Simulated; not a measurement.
Dissociation curve of HBr (cation, charge +1), lowest doublet found (which spin is the ground state isn't settled by this scan).

- UHF/aug-cc-pVDZ
- UMP2 = unnamed code with MP2 on UHF/aug-cc-pVDZ, cores with 3d frozen
- UCCSD = CCSD on UHF/aug-cc-pVDZ, cores with 3d frozen
- UCCSD(T) = unnamed code with CCSD(T) on UHF/aug-cc-pVDZ, cores with 3d frozen
- CASSCF(7,5)/aug-cc-pVDZ
- MRCISD+Q = FIC MRCISD+Q on CASSCF(7,5)/aug-cc-pVDZ, cores with 3d frozen
- NEVPT2 = SC NEVPT2 on CASSCF(7,5)/aug-cc-pVDZ, cores with 3d frozen
- NEVPT4(SD) = FIC NEVPT4(SD) on CASSCF(7,5)/aug-cc-pVDZ, cores with 3d frozen
- UCCSDT = CCSDT on UHF/aug-cc-pVDZ, cores with 3d frozen run with an electronic-structure code
- UCCSDT(Q) = CCSDT(Q) on UHF/aug-cc-pVDZ, cores with 3d frozen
- UKS-BLYP = unrestricted BLYP/aug-cc-pVDZ
- UKS-B3LYP = unrestricted B3LYP/aug-cc-pVDZ
- UKS-PBE = unrestricted PBE/aug-cc-pVDZ
- FCI = full CI/aug-cc-pVDZ, cores with 3d frozen

All curves are set to zero at 1.48 Å and compared with full CI in the same basis at 1.48, 1.54, 1.57, 1.63, 1.69, 1.79, 1.90, 2.05, 2.20, 2.43, 2.65, 2.95, 3.30, 3.75, 4.42, 5.13 Å.

### Question
Which method stays most parallel to full CI over these points, and which least?

### Answer
UCCSDT(Q) has the smallest spread and UHF the largest. In order (kcal/mol): UCCSDT(Q) 0.22, UCCSDT 0.39, MRCISD+Q 0.72, NEVPT4(SD) 0.72, NEVPT2 1.89, UCCSD(T) 2.08, UCCSD 3.37, CASSCF(7,5) 8.41, UKS-B3LYP 11.42, UMP2 12.46, UKS-PBE 18.29, UKS-BLYP 20.48, UHF 25.65.

Errors against full CI at some of the points (kcal/mol):

```csv
method,1.90 Å,2.20 Å,2.95 Å,3.75 Å,5.13 Å
UCCSDT(Q),0.0,0.0,0.0,0.0,-0.2
UCCSDT,0.0,0.1,0.1,0.0,-0.2
MRCISD+Q,0.1,0.2,0.4,-0.2,-0.3
NEVPT4(SD),0.0,0.1,0.3,-0.3,-0.4
NEVPT2,-0.4,-0.5,-0.8,-1.7,-1.9
UCCSD(T),0.2,0.8,1.7,0.0,-0.3
UCCSD,0.7,1.6,1.5,-0.7,-1.1
"CASSCF(7,5)",-1.2,-2.0,-5.3,-7.9,-8.4
UKS-B3LYP,-1.0,-1.1,-7.2,-9.6,-11.4
UMP2,3.8,9.5,1.4,-2.5,-3.0
UKS-PBE,-2.5,-3.1,-10.5,-14.7,-18.3
UKS-BLYP,-3.7,-5.2,-12.7,-16.8,-20.5
UHF,4.3,0.9,-15.1,-20.6,-21.4
```

The unrestricted determinant behind UHF, UMP2, UCCSD, UCCSD(T), UCCSDT, UCCSDT(Q) is spin-contaminated at 1.90 to 5.13 Å (<S²> up to 1.8, against 0.75 for a pure doublet). The unrestricted determinant behind UKS-BLYP, UKS-B3LYP, UKS-PBE is spin-contaminated at 2.43 to 5.13 Å (<S²> up to 1.4, against 0.75 for a pure doublet).
